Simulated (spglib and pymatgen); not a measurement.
```yaml
crystal:
  lattice:
    - [9.74334, 0.00000, 0.00000]
    - [-4.87167, 8.43798, 0.00000]
    - [0.00000, 0.00000, 6.75129]
  atoms:
    - { symbol: La, position: [0.66667, 0.33333, 0.00000] }
    - { symbol: La, position: [0.33333, 0.66667, 0.00000] }
    - { symbol: La, position: [0.33333, 0.66667, 0.50000] }
    - { symbol: La, position: [0.66667, 0.33333, 0.50000] }
    - { symbol: La, position: [0.74791, 0.74791, 0.75000] }
    - { symbol: La, position: [0.25209, 0.25209, 0.25000] }
    - { symbol: La, position: [0.00000, 0.74791, 0.25000] }
    - { symbol: La, position: [0.00000, 0.25209, 0.75000] }
    - { symbol: La, position: [0.25209, 0.00000, 0.75000] }
    - { symbol: La, position: [0.74791, 0.00000, 0.25000] }
    - { symbol: Bi, position: [0.38440, 0.38440, 0.75000] }
    - { symbol: Bi, position: [0.61560, 0.61560, 0.25000] }
    - { symbol: Bi, position: [0.00000, 0.38440, 0.25000] }
    - { symbol: Bi, position: [0.00000, 0.61560, 0.75000] }
    - { symbol: Bi, position: [0.61560, 0.00000, 0.75000] }
    - { symbol: Bi, position: [0.38440, 0.00000, 0.25000] }
```

Task: Compute the reciprocal basis b1, b2, b3 (a_i·b_j = 2π δ_ij).

Result: rows in 1/Å:
```
0.6449  0.3723  0.0000
0.0000  0.7446  0.0000
0.0000  0.0000  0.9307
```

Zone volume 0.4469 Å⁻³.

Task: How many irreducible k-points remain of a Γ-centred 5×5×7 mesh, with time reversal?

Result: 20 of 175.

Task: Which high-symmetry points and path would a band plot use?

Result: Several could match; the one computed here: the path of Hinuma et al. (seekpath, lattice type hP2): Γ–M, M–K, K–Γ, Γ–A, A–L, L–H, H–A, L–M, H–K.

```
point      k1      k2      k3
-----  ------  ------  ------
Γ      0.0000  0.0000  0.0000
M      0.5000  0.0000  0.0000
K      0.3333  0.3333  0.0000
A      0.0000  0.0000  0.5000
L      0.5000  0.0000  0.5000
H      0.3333  0.3333  0.5000
```

Structure: Materials Project mp-1105962, relaxed with DFT. (spglib and pymatgen; tolerance 0.01 Å.)
